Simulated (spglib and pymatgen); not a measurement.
Simulated powder pattern, Cu Kα, λ = 1.54184 Å (kinematic, ideal powder, no thermal factors, no anomalous dispersion; the 14 strongest lines at most, above 1 %, up to 2θ = 90°):

| 2θ (°) | I/Imax (%) |
|---|---|
| 34.42 | 35 |
| 38.67 | 38 |
| 39.95 | 60 |
| 40.35 | 100 |
| 41.53 | 36 |
| 43.75 | 11 |
| 45.27 | 64 |
| 46.35 | 14 |
| 58.99 | 14 |
| 60.73 | 10 |
| 65.67 | 16 |
| 72.56 | 22 |
| 74.98 | 21 |
| 87.23 | 15 |

**Question.** Pick the candidate that matches the pattern.
A. Y2Zn17, P6₃/mmc (No. 194), a = b = 9.0264 Å, c = 8.6970 Å, α = β = 90.00°, γ = 120.00°
B. YZn5, P6₃/mmc (No. 194), a = b = 8.7978 Å, c = 8.9676 Å, α = β = 90.00°, γ = 120.00°
C. Y5Ge4, Pnma (No. 62), a = 7.6660 Å, b = 14.7193 Å, c = 7.7259 Å, α = β = γ = 90.00°
D. ZnS, R3m, hexagonal axes (No. 160), a = b = 3.8080 Å, c = 37.3729 Å, α = β = 90.00°, γ = 120.00°

**Answer.** A, Y2Zn17, P6₃/mmc (No. 194), a = b = 9.0264 Å, c = 8.6970 Å, α = β = 90.00°, γ = 120.00°

Other candidates: Y5Ge4, DFT-relaxed, Materials Project mp-13360; YZn5, DFT-relaxed, Materials Project mp-1202791; ZnS, DFT-relaxed, Materials Project mp-555410.

Structure: Materials Project mp-1200992, relaxed with DFT. Worked out with spglib and pymatgen to 0.01 Å.
